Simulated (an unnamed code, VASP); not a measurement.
# Cross-check of GaSi2P (GaP/Si (110)) between VASP and the unnamed code, part 2 of 2

One calculation is typed for both programs; each brings its own data sets and cutoff. How far apart do they land?

VASP 6.6.1 and the unnamed code.

So far. Step 2 (VASP: single point, LDA): The run ends at a pressure of 0.02 GPa, with forces up to 0.023 eV/Å.

## 3. The unnamed code: single point, LDA

Level of this step: the unnamed code beside VASP: Kohn-Sham DFT, plane waves, LDA (unnamed code).

The unnamed code runs on its default PAW (the set named soft_2) files.

The same cell, functional (in two slightly different forms), mesh and smearing now go to the unnamed code, which takes its cutoff from its data sets.

Contents of input.yaml:

```yaml
crystal:
  lattice:
    - [3.811976074, 0.0, 0.0]
    - [0.0, 5.388230889, 0.0]
    - [0.0, 0.0, 22.943866489]
  atoms:
    - { symbol: Ga, position: [0.0, 0.0075354136, 0.9980283544] }
    - { symbol: Ga, position: [0.5, 0.5200408955, 0.0822526096] }
    - { symbol: Ga, position: [0.0, 0.0172555409, 0.1666694614] }
    - { symbol: Ga, position: [0.5, 0.5172555409, 0.2486894836] }
    - { symbol: Ga, position: [0.0, 0.0200408955, 0.3331063354] }
    - { symbol: Ga, position: [0.5, 0.5075354136, 0.4173305906] }
    - { symbol: P, position: [0.5, 0.263188464, 0.9995325466] }
    - { symbol: P, position: [0.0, 0.7701065532, 0.0832985974] }
    - { symbol: P, position: [0.5, 0.267949477, 0.1652961173] }
    - { symbol: P, position: [0.0, 0.767949477, 0.2500628277] }
    - { symbol: P, position: [0.5, 0.2701065532, 0.3320603476] }
    - { symbol: P, position: [0.0, 0.763188464, 0.4158263984] }
    - { symbol: Si, position: [0.0, 0.9890207952, 0.4990913441] }
    - { symbol: Si, position: [0.5, 0.2384867204, 0.4994080473] }
    - { symbol: Si, position: [0.5, 0.4807024531, 0.5837172599] }
    - { symbol: Si, position: [0.0, 0.7313440411, 0.5814204213] }
    - { symbol: Si, position: [0.0, 0.9820964464, 0.6648485365] }
    - { symbol: Si, position: [0.5, 0.2322731997, 0.6671430596] }
    - { symbol: Si, position: [0.5, 0.4820964464, 0.7505104085] }
    - { symbol: Si, position: [0.0, 0.7322731997, 0.7482158854] }
    - { symbol: Si, position: [0.0, 0.9807024531, 0.8316416851] }
    - { symbol: Si, position: [0.5, 0.2313440411, 0.8339385237] }
    - { symbol: Si, position: [0.5, 0.4890207952, 0.9162676009] }
    - { symbol: Si, position: [0.0, 0.7384867204, 0.9159508977] }
hamiltonian:
  xc: lda
  pseudopotentials: { kind: paw }
kpoints:
  mp_grid: { grid: [6, 4, 1] }
scf:
  occupations: { method: gaussian, width: 0.05 }
  n_extra_bands: 10
output:
  forces: true
  eigenvalues: true
```

Launch:

```console
$ dft run input.yaml --threads 8 --pin off --max-ram 18432MiB --backend cpu --events-out ev --progress --plain --runs-dir out
```

Numbers of over 12 decimals in the logs are rounded to 6 here.

Log:

```text
scf.n_extra_bands = 10 over 78 filled bands (N_el = 156.0): the run solves 88 bands
Engine: dft, aarch64-unknown-linux-gnu
Pseudopotentials: kind: paw
Pseudopotential: Ga, paw, valence charge 13, recommended cutoff 420 eV (normal), Ga.paw
Pseudopotential: P, paw, valence charge 5, recommended cutoff 420 eV (normal), P.paw
Pseudopotential: Si, paw, valence charge 4, recommended cutoff 420 eV (normal), Si.paw
Functional definition: SPW92
  exchange = slater_x
  correlation = pw_c
Crystal: 24 atoms, lattice volume = 471.263 Å³
Basis set: ecut = 420 eV, 9163 PW (Γ)
Bands: 88, of which v1, the nominal top of the filled ones, is band 78 counted from 1 (77 counted from 0)
Symmetry: 4 space group operations
Space group: Pmn21 (ITA 31), of the structure as read, at distance tolerance 7.8e-5 Å
k-points: 12 of 24 (time reversal used)
Non-local potential: Ga, projectors of the file, l = 0: 2, l = 1: 2, l = 2: 3, l = 3: 1
Non-local potential: P, projectors of the file, l = 0: 2, l = 1: 2, l = 2: 2
Non-local potential: Si, projectors of the file, l = 0: 2, l = 1: 2, l = 2: 2
PAW form: soft (Blöchl's): semilocal exchange-correlation on the pseudo side does not see the compensation charge
PAW frozen core: Ga, regenerated for the run's functional, and the local potential with it (the file was generated under x = pbe(κ = 0.804, μ = 0.219515), c = pbe(β = 0.066725))
PAW frozen core: P, regenerated for the run's functional, and the local potential with it (the file was generated under x = pbe(κ = 0.804, μ = 0.219515), c = pbe(β = 0.066725))
PAW frozen core: Si, regenerated for the run's functional, and the local potential with it (the file was generated under x = pbe(κ = 0.804, μ = 0.219515), c = pbe(β = 0.066725))
PAW one-centre angular grid: Ga, 590 points (default); XC on 64 Gauss nodes
PAW one-centre angular grid: P, 110 points (default); XC on 64 Gauss nodes
PAW one-centre angular grid: Si, 110 points (default); XC on 64 Gauss nodes
Initial density: superposition of atomic densities (neutral atoms: chi_scale 0, normalization atom), corrected by the library's trained network
Initial wavefunctions: pseudopotential atomic-orbital guess
Functional: x = slater, c = lda
SCF iter   1: F=—  HF=-33906.088496 eV  |F-HF|=—  |Δ(HF+E_count)|=         —  Δρ=5.46e-3  dr2=1.22e-1  ethr=1.77e-3  ⟨swp⟩=9.5  Hψ=5171  notcnv=0
preconditioner: auto → Resta (q_TF=auto, 2.269 Å⁻¹)  ε∞=4.7  [insulator: Δε(μ)=0.699 eV  Ē_g=11.131 eV  σ=0.050 eV  W_gap=1.00  n_scr=96 (ndim 8)  ℏωp=21.4 eV  f_vac=0.000  D(μ)=0.00/eV (n_scr^D=0)  ε∞_Penn≈4.7]
SCF iter   2: F=—  HF=-33906.063825 eV  |F-HF|=—  |Δ(HF+E_count)|=   2.47e-2  Δρ=2.78e-3  dr2=2.76e-2  ethr=7.84e-5  ⟨swp⟩=2.8  Hψ=1910  notcnv=0  defer=34
SCF iter   3: F=—  HF=-33906.057434 eV  |F-HF|=—  |Δ(HF+E_count)|=   6.39e-3  Δρ=4.96e-4  dr2=1.77e-3  ethr=1.77e-5  ⟨swp⟩=2.0  Hψ=1569  notcnv=0  defer=34
SCF iter   4: F=—  HF=-33906.057209 eV  |F-HF|=—  |Δ(HF+E_count)|=   2.25e-4  Δρ=1.84e-4  dr2=3.06e-4  ethr=1.14e-6  ⟨swp⟩=2.5  Hψ=1958  notcnv=0  defer=34
SCF iter   5: F=—  HF=-33906.057166 eV  |F-HF|=—  |Δ(HF+E_count)|=   4.30e-5  Δρ=5.07e-5  dr2=2.47e-5  ethr=1.96e-7  ⟨swp⟩=2.4  Hψ=1950  notcnv=0  defer=34
SCF iter   6: F=—  HF=-33906.057002 eV  |F-HF|=—  |Δ(HF+E_count)|=   1.64e-4  Δρ=1.85e-5  dr2=3.84e-6  ethr=1.58e-8  ⟨swp⟩=3.5  Hψ=2270  notcnv=0  defer=35
SCF iter   7: F=—  HF=-33906.057002 eV  |F-HF|=—  |Δ(HF+E_count)|=   2.54e-7  Δρ=6.94e-6  dr2=2.55e-7  ethr=2.46e-9  ⟨swp⟩=2.1  Hψ=1821  notcnv=0  defer=39
SCF iter   8: F=-33906.057002 eV  HF=-33906.057002 eV  |F-HF|=7.66e-8  |Δ(HF+E_count)|=   1.29e-8  Δρ=1.93e-6  dr2=6.70e-8  ethr=6.41e-11  ⟨swp⟩=14.2  Hψ=5264  notcnv=0
SCF 1 converged in 8 iterations: F = -33906.057002 eV  dr2 = 6.70e-8
  greatest PAW one-centre occupation: 0.994 electrons in one spin orbital (limit 2), on the Ga atom at site 4 (counted from 0), in its partial waves of l = 2
SCF converged after 8 iterations
Free energy (F): -33906.057002 eV
Harris-Foulkes:  -33906.057002 eV  (|F-HF|=7.66e-8)
Internal energy: -33906.057002 eV  (E = F + TS)
E sigma→0 (E₀):  -33906.057002 eV
Fermi energy:    7.229488 eV
--- Per-component energies (eV) ---
  E_band       = -334.498054
  E_kinetic    = 1615.811119
  E_local      = -28932.701949  (includes V_loc(G=0)·N_el)
  E_nonlocal   = 3096.335713
  E_hartree    = 13870.012820
  E_xc         = -1443.586787
  E_vxc        = -1290.086846  (∫ρ·V_xc dr)
  E_paw        = -20549.317764  (= ΣΔE_a)
  E_vpaw       = -2563.927633  (= ΣTr[D̂ρ^β])
  E_aug_tail   = -0.000660  (compensation charges beyond the density's cutoff)
  E_ewald      = -1574.696451
  E_core_change = 12.086957  (= ΣΔE_core)
  E_smearing   = -0.000000  (= −TS)
  E_closure    = 0.000000  (closes the sum)
  Σ components = -33906.057002   (vs F -33906.057002, Δ=0.00e0)
--- Forces (eV/Å), atoms counted from 1 ---
  atom   1  Ga    -0.00000000     0.00037959    -0.00308260
  atom   2  Ga     0.00000000     0.01072444     0.00089423
  atom   3  Ga     0.00000000     0.01974074     0.00905457
  atom   4  Ga     0.00000000     0.01974074    -0.00905457
  atom   5  Ga     0.00000000     0.01072444    -0.00089423
  atom   6  Ga    -0.00000000     0.00037959     0.00308260
  atom   7  P      0.00000000    -0.00732400     0.01550646
  atom   8  P      0.00000000    -0.00389200     0.00759200
  atom   9  P      0.00000000     0.00223467     0.01330134
  atom  10  P      0.00000000     0.00223467    -0.01330134
  atom  11  P      0.00000000    -0.00389200    -0.00759200
  atom  12  P      0.00000000    -0.00732400    -0.01550646
  atom  13  Si    -0.00000000    -0.00915633     0.00807922
  atom  14  Si     0.00000000     0.00634113     0.01069321
  atom  15  Si    -0.00000000    -0.00432714    -0.00594001
  atom  16  Si    -0.00000000    -0.02247355    -0.00604954
  atom  17  Si     0.00000000    -0.00504286     0.01033016
  atom  18  Si     0.00000000     0.01281697    -0.01743098
  atom  19  Si     0.00000000    -0.00504286    -0.01033016
  atom  20  Si     0.00000000     0.01281697     0.01743098
  atom  21  Si    -0.00000000    -0.00432714     0.00594001
  atom  22  Si    -0.00000000    -0.02247355     0.00604954
  atom  23  Si    -0.00000000    -0.00915633    -0.00807922
  atom  24  Si     0.00000000     0.00634113    -0.01069321
  max |Σ_I F_I| component: 4.33e-5 eV/Å
--- Band table (eV; the first three rows and the last of 12) ---
  k-point 0: bands = [... 74 lower, 6.7268, 6.8290, 6.8382, 6.8751, 7.5864, 7.7169, 7.9017, 8.2090, ... 6 higher]
  k-point 1: bands = [... 74 lower, 6.1468, 6.1788, 6.3140, 6.4035, 7.5887, 8.1783, 8.2845, 8.6004, ... 6 higher]
  k-point 2: bands = [... 74 lower, 5.6694, 5.6694, 5.7106, 5.7106, 8.0620, 8.0620, 8.3044, 8.3044, ... 6 higher]
  k-point 11: bands = [... 74 lower, 5.5880, 5.5880, 5.6966, 5.6966, 8.2489, 8.2489, 9.4166, 9.4166, ... 6 higher]
```

Elapsed: 14 s, on 8 threads of Arm Neoverse N1, shared host; peak memory 1.9 GiB; 1.8 min of CPU time.

## 4. Side by side

Known differences besides the potentials themselves: the two LDA forms differ slightly; VASP's log shows a relativistic correction to its local exchange, the unnamed code's none. Total energies have different zeros and are not compared.

Compared:

```
              quantity  unnamed  VASP  difference
gap on the k mesh (eV)   0.711  0.709      +0.002
```

At this near-relaxed geometry the largest component of a force difference is 10 meV/Å. A gap on the mesh is an upper bound, since the band edges may lie between its points.

## 5. Summary of results

```yaml
difference_in_gap_on_the_k_mesh_single_point_lda: 0.0023 eV
```

The difference in gap on the k mesh is 0.0023 eV (single point, LDA), within the 0.08 eV picked in this series as the mark of a large difference. Such differences can come from data sets, numerical settings and the points named under the comparisons, not from the functional's error against experiment.

[Lines on the potential files, build, host, timing and source positions are cut from VASP's logs without a mark.]

[Logs are printed without paths, hosts, clocks, repeated set-up lines and the standing remarks that a program may print on its own settings, such as how far it seeks lower states.]

[Hosts, paths, dates, database ids (printed as entryN), source tags and the programs' standing remarks are cut or masked in the printed files.]
